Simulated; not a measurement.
Species: C3H9O, charge 1, multiplicity 1. It need not be the lowest isomer of its formula. 
Structure (B3LYP-D3(BJ)/def2-TZVP minimum search):
```
C
H 1 1.0884
C 1 1.4966 2 113.36
H 3 1.0894 1 111.65 2 174.09
H 3 1.0910 4 110.16 1 125.79
H 3 1.0925 4 108.19 5 116.48
C 1 1.4966 2 113.36 3 -137.11
H 7 1.0894 1 111.65 2 -174.09
H 7 1.0910 8 110.16 1 -125.79
H 7 1.0925 8 108.19 9 -116.48
O 1 1.6223 2 101.88 3 111.44
H 11 0.9745 1 113.58 2 63.17
H 11 0.9745 12 109.74 1 128.33
```
Charge +1, spin multiplicity 1.

Parts of the frozen-core correlation energy in STO-3G (hartree). Frozen orbitals: 4; correlated occupied orbitals by spin: 13 and 13; virtual: 12 and 12. Spin-orbit coupling is left out. Non-relativistic.

```json
[
 {"term": "reference (HF)", "value": "-191.10607"},
 {"term": "MP2 opposite-spin", "value": "-0.17836"},
 {"term": "MP2 same-spin", "value": "-0.02212"},
 {"term": "CCSD correlation", "value": "-0.26272"},
 {"term": "(T)", "value": "-0.00241"},
 {"term": "T1 diagnostic", "value": "0.007"},
 {"term": "largest doubles amplitude", "value": "0.062"}
]
```
